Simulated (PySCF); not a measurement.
C4H9O2 (SMILES CCOC(C)=[OH+]), charge +1, singlet, geometry from GFN2-xTB, atoms displaced at random by about 0.03 Å a coordinate; PySCF with R2SCAN/STO-3G, gradient by finite differences.

Here is a job for PySCF.
```python
from pyscf import gto, scf, dft

mol = gto.Mole()
mol.atom = '''
    C     2.42595259   -1.01062701   -0.18441025
    C     1.43406968   -0.09917899    0.39412078
    O     0.14931905   -0.31972215   -0.30286894
    C    -0.87728227    0.29818521    0.00783261
    C    -2.17158966   -0.06417641   -0.71702754
    O    -0.84805374    1.22440312    0.84252101
    H     2.17827439   -2.09853065   -0.08704274
    H     2.47187627   -0.80133984   -1.32442520
    H     3.41819223   -0.83838174    0.19429148
    H     1.26254407   -0.27376498    1.47607095
    H     1.69358623    0.99668911    0.28216994
    H    -1.99449107   -0.87287345   -1.39597059
    H    -2.50896494    0.79177919   -1.24109523
    H    -2.95903095   -0.36603801   -0.00664581
    H    -1.70250371    1.76157845    1.05992638
'''
mol.basis = 'sto-3g'
mol.charge = 1
mol.verbose = 4
mol.build()

mf = dft.RKS(mol)
mf.xc = 'r2scan'
mf.conv_tol = 1e-11
mf.kernel()
scan, done = mf.as_scanner(), []
scan.scf_summary = {}
def energy(d):
    c = mol.atom_coords()
    c[7, 0] += d
    e = scan(mol.set_geom_(c, unit='Bohr', inplace=False))
    done.append(scan.converged)
    return e
h = 0.05
fd = (energy(h) - energy(-h)) / (2 * h)
print('dE/dx =', fd)
```

It wrote (shortened):

```
PySCF version 2.14.0

[INPUT] verbose = 4
[INPUT] num. atoms = 15
[INPUT] num. electrons = 48
[INPUT] charge = 1
[INPUT] spin (= nelec alpha-beta = 2S) = 0
[INPUT] symmetry False subgroup None
[INPUT] Mole.unit = angstrom
[INPUT] Symbol           X                Y                Z      unit          X                Y                Z       unit  Magmom
[...]
nuclear repulsion = 255.368976919203
number of shells = 27
number of NR pGTOs = 117
number of NR cGTOs = 39
basis = sto-3g
ecp = {}

******** <class 'pyscf.dft.rks.RKS'> ********
method = RKS
initial guess = minao
damping factor = 0
level_shift factor = 0
DIIS = <class 'pyscf.scf.diis.CDIIS'>
diis_start_cycle = 1
diis_space = 8
diis_damp = 0
SCF conv_tol = 1e-11
SCF conv_tol_grad = None
SCF max_cycles = 50
direct_scf = True
direct_scf_tol = 1e-13
XC library pyscf.dft.libxc version 7.1.2
    S. Lehtola, C. Steigemann, M. J. T. Oliveira, and M. A. L. Marques,  SoftwareX 7, 1–5 (2018)
XC functionals = r2scan
    J. W. Furness, A. D. Kaplan, J. Ning, J. P. Perdew, and J. Sun,  J. Phys. Chem. Lett. 11, 8208–8215 (2020)
    J. W. Furness, A. D. Kaplan, J. Ning, J. P. Perdew, and J. Sun,  J. Phys. Chem. Lett. 11, 9248–9248 (2020)
    J. W. Furness, A. D. Kaplan, J. Ning, J. P. Perdew, and J. Sun,  J. Phys. Chem. Lett. 11, 8208–8215 (2020)
    J. W. Furness, A. D. Kaplan, J. Ning, J. P. Perdew, and J. Sun,  J. Phys. Chem. Lett. 11, 9248–9248 (2020)
radial grids:
    Treutler-Ahlrichs [JCP 102, 346 (1995); DOI:10.1063/1.469408] (M4) radial grids

becke partition: Becke, JCP 88, 2547 (1988); DOI:10.1063/1.454033
pruning grids: <function nwchem_prune>
grids dens level: 3
symmetrized grids: False
atomic radii adjust function: <function treutler_atomic_radii_adjust>
small_rho_cutoff = 0
Set gradient conv threshold to 3.16228e-06
Initial guess from minao.
tot grids = 172912
init E= -304.958416066747
[...]
cycle= 1 E= -303.845814492414  delta_E= 1.11  |g|= 0.614  |ddm|= 4.72
[...]
cycle= 2 E= -303.732696276822  delta_E= 0.113  |g|= 0.904  |ddm|= 1.76
[...]
cycle= 3 E= -303.956921242863  delta_E= -0.224  |g|= 0.137  |ddm|= 1.09
[...]
cycle= 4 E= -303.961526947518  delta_E= -0.00461  |g|= 0.0608  |ddm|= 0.246
[...]
cycle= 5 E= -303.96262970311  delta_E= -0.0011  |g|= 0.0115  |ddm|= 0.0853
[...]
cycle= 6 E= -303.962669514737  delta_E= -3.98e-05  |g|= 0.00109  |ddm|= 0.0156
[...]
cycle= 7 E= -303.962669905091  delta_E= -3.9e-07  |g|= 0.000264  |ddm|= 0.00174
[...]
cycle= 8 E= -303.96266992683  delta_E= -2.17e-08  |g|= 7.68e-05  |ddm|= 0.000408
[...]
cycle= 9 E= -303.962669928611  delta_E= -1.78e-09  |g|= 1.19e-05  |ddm|= 9.79e-05
[...]
cycle= 10 E= -303.962669928655  delta_E= -4.39e-11  |g|= 2.68e-06  |ddm|= 1.73e-05
[...]
cycle= 11 E= -303.962669928657  delta_E= -1.82e-12  |g|= 3.73e-07  |ddm|= 4.28e-06
[...]
Extra cycle  E= -303.962669928657  delta_E=    0  |g|= 4.86e-07  |ddm|= 1.03e-06
converged SCF energy = -303.962669928657
Create scanner for <class 'pyscf.dft.rks.RKS'>

WARN: Mole.unit (angstrom) is changed to Bohr

New geometry
   1 C      2.425952590000  -1.010627010000  -0.184410250000 AA    4.584385986279  -1.909808262988  -0.348484867063 Bohr
   2 C      1.434069680000  -0.099178990000   0.394120780000 AA    2.709998938743  -0.187421128411   0.744780334200 Bohr
   3 O      0.149319050000  -0.319722150000  -0.302868940000 AA    0.282172109680  -0.604187299457  -0.572339348237 Bohr
   4 C     -0.877282270000   0.298185210000   0.007832610000 AA   -1.657823224237   0.563488381296   0.014801487741 Bohr
   5 C     -2.171589660000  -0.064176410000  -0.717027540000 AA   -4.103709712337  -0.121275838558  -1.354985674371 Bohr
   6 O     -0.848053740000   1.224403120000   0.842521010000 AA   -1.602589307513   2.313786562863   1.592133963092 Bohr
   7 H      2.178274390000  -2.098530650000  -0.087042740000 AA    4.116342021254  -3.965648192505  -0.164486939732 Bohr
   8 H      2.498335130546  -0.801339840000  -1.324425200000 AA    4.721169164111  -1.514312830303  -2.502800900472 Bohr
[...]
converged SCF energy = -303.962654987724
[...]
   2 C      1.434069680000  -0.099178990000   0.394120780000 AA    2.709998938743  -0.187421128411   0.744780334200 Bohr
   3 O      0.149319050000  -0.319722150000  -0.302868940000 AA    0.282172109680  -0.604187299457  -0.572339348237 Bohr
   4 C     -0.877282270000   0.298185210000   0.007832610000 AA   -1.657823224237   0.563488381296   0.014801487741 Bohr
   5 C     -2.171589660000  -0.064176410000  -0.717027540000 AA   -4.103709712337  -0.121275838558  -1.354985674371 Bohr
   6 O     -0.848053740000   1.224403120000   0.842521010000 AA   -1.602589307513   2.313786562863   1.592133963092 Bohr
   7 H      2.178274390000  -2.098530650000  -0.087042740000 AA    4.116342021254  -3.965648192505  -0.164486939732 Bohr
   8 H      2.445417409454  -0.801339840000  -1.324425200000 AA    4.621169164111  -1.514312830303  -2.502800900472 Bohr
   9 H      3.418192230000  -0.838381740000   0.194291480000 AA    6.459447155816  -1.584311876436   0.367157685536 Bohr
  10 H      1.262544070000  -0.273764980000   1.476070950000 AA    2.385862512494  -0.517340834697   2.789369835927 Bohr
  11 H      1.693586230000   0.996689110000   0.282169940000 AA    3.200414143035   1.883469449237   0.533223907185 Bohr
  12 H     -1.994491070000  -0.872873450000  -1.395970590000 AA   -3.769041880191  -1.649491761904  -2.638002093048 Bohr
  13 H     -2.508964940000   0.791779190000  -1.241095230000 AA   -4.741256592736   1.496245820230  -2.345330079204 Bohr
  14 H     -2.959030950000  -0.366038010000  -0.006645810000 AA   -5.591758089612  -0.691711590081  -0.012558760776 Bohr
  15 H     -1.702503710000   1.761578450000   1.059926380000 AA   -3.217265737956   3.328900817436   2.002970570402 Bohr

******** <class 'pyscf.scf.hf.RKS_Scanner'> ********
method = RKS_Scanner
initial guess = minao
damping factor = 0
level_shift factor = 0
DIIS = <class 'pyscf.scf.diis.CDIIS'>
diis_start_cycle = 1
diis_space = 8
diis_damp = 0
SCF conv_tol = 1e-11
SCF conv_tol_grad = None
SCF max_cycles = 50
direct_scf = True
direct_scf_tol = 1e-13
XC library pyscf.dft.libxc version 7.1.2
    S. Lehtola, C. Steigemann, M. J. T. Oliveira, and M. A. L. Marques,  SoftwareX 7, 1–5 (2018)
XC functionals = r2scan
    J. W. Furness, A. D. Kaplan, J. Ning, J. P. Perdew, and J. Sun,  J. Phys. Chem. Lett. 11, 8208–8215 (2020)
    J. W. Furness, A. D. Kaplan, J. Ning, J. P. Perdew, and J. Sun,  J. Phys. Chem. Lett. 11, 9248–9248 (2020)
    J. W. Furness, A. D. Kaplan, J. Ning, J. P. Perdew, and J. Sun,  J. Phys. Chem. Lett. 11, 8208–8215 (2020)
    J. W. Furness, A. D. Kaplan, J. Ning, J. P. Perdew, and J. Sun,  J. Phys. Chem. Lett. 11, 9248–9248 (2020)
radial grids:
    Treutler-Ahlrichs [JCP 102, 346 (1995); DOI:10.1063/1.469408] (M4) radial grids

becke partition: Becke, JCP 88, 2547 (1988); DOI:10.1063/1.454033
pruning grids: <function nwchem_prune>
grids dens level: 3
symmetrized grids: False
atomic radii adjust function: <function treutler_atomic_radii_adjust>
small_rho_cutoff = 0
Set gradient conv threshold to 3.16228e-06
tot grids = 172912
init E= -303.962977090422
[...]
cycle= 1 E= -303.962498257007  delta_E= 0.000479  |g|= 0.00189  |ddm|= 0.0341
[...]
cycle= 2 E= -303.962498475762  delta_E= -2.19e-07  |g|= 0.00184  |ddm|= 0.0052
[...]
cycle= 3 E= -303.962499307923  delta_E= -8.32e-07  |g|= 0.000856  |ddm|= 0.00321
[...]
cycle= 4 E= -303.962499512737  delta_E= -2.05e-07  |g|= 0.000225  |ddm|= 0.00132
[...]
cycle= 5 E= -303.962499527646  delta_E= -1.49e-08  |g|= 2.21e-05  |ddm|= 0.000295
[...]
cycle= 6 E= -303.962499527776  delta_E= -1.31e-10  |g|= 8.08e-06  |ddm|= 3.48e-05
[...]
cycle= 7 E= -303.962499527796  delta_E= -1.99e-11  |g|= 1.01e-06  |ddm|= 1.04e-05
[...]
cycle= 8 E= -303.962499527797  delta_E= -2.27e-13  |g|= 2.67e-07  |ddm|= 1.63e-06
[...]
Extra cycle  E= -303.962499527797  delta_E= -4.55e-13  |g|= 3.09e-07  |ddm|= 7.96e-07
converged SCF energy = -303.962499527797
dE/dx = -0.0015545992653187568
```
